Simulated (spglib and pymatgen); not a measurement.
Consider the following.

```
CsAlPdF6
1.0
    7.62421     0.00000     0.00000
    0.00000     7.27979     0.00000
    0.00000     0.00000    10.44765
Cs Al Pd F
4 4 4 24
Direct
  0.99551   0.25000   0.36026
  0.00449   0.75000   0.63974
  0.50449   0.75000   0.86026
  0.49551   0.25000   0.13974
  0.50000   0.00000   0.50000
  0.00000   0.00000   0.00000
  0.00000   0.50000   0.00000
  0.50000   0.50000   0.50000
  0.75555   0.25000   0.74759
  0.24445   0.75000   0.25241
  0.74445   0.75000   0.24759
  0.25555   0.25000   0.75241
  0.32407   0.97826   0.38254
  0.67593   0.02174   0.61746
  0.17593   0.02174   0.88254
  0.82407   0.97826   0.11746
  0.82407   0.52174   0.11746
  0.17593   0.47826   0.88254
  0.67593   0.47826   0.61746
  0.32407   0.52174   0.38254
  0.16298   0.98371   0.12725
  0.83702   0.01629   0.87275
  0.33702   0.01629   0.62725
  0.66298   0.98371   0.37275
  0.66298   0.51629   0.37275
  0.33702   0.48371   0.62725
  0.83702   0.48371   0.87275
  0.16298   0.51629   0.12725
  0.99276   0.75000   0.35126
  0.00724   0.25000   0.64874
  0.50724   0.25000   0.85126
  0.49276   0.75000   0.14874
  0.00538   0.75000   0.97586
  0.99462   0.25000   0.02414
  0.49462   0.25000   0.47586
  0.50538   0.75000   0.52414
```

Determine the space group and list the independent atoms.

Orthorhombic, point group mmm, Pearson symbol oP36; the primitive cell holds 36 atoms. Sites, in one of the equivalent choices of origin:

Space group Pnma (No. 62); a = 7.6242 Å, b = 7.2798 Å, c = 10.4476 Å, α = β = γ = 90.00°

```csv
atom,site,symmetry,x,y,z
Cs,4c,.m.,0.4955,0.2500,0.1397
Al,4a,-1,0.0000,0.0000,0.0000
Pd,4c,.m.,0.2444,0.7500,0.2524
F,8d,1,0.1759,0.0217,0.8825
F,8d,1,0.1630,0.5163,0.1272
F,4c,.m.,0.0072,0.2500,0.6487
F,4c,.m.,0.4946,0.2500,0.4759
```

The structure is the DFT-relaxed one (GGA, GGA+U or r2SCAN) of Materials Project entry mp-17033. (spglib and pymatgen; tolerance 0.01 Å.)
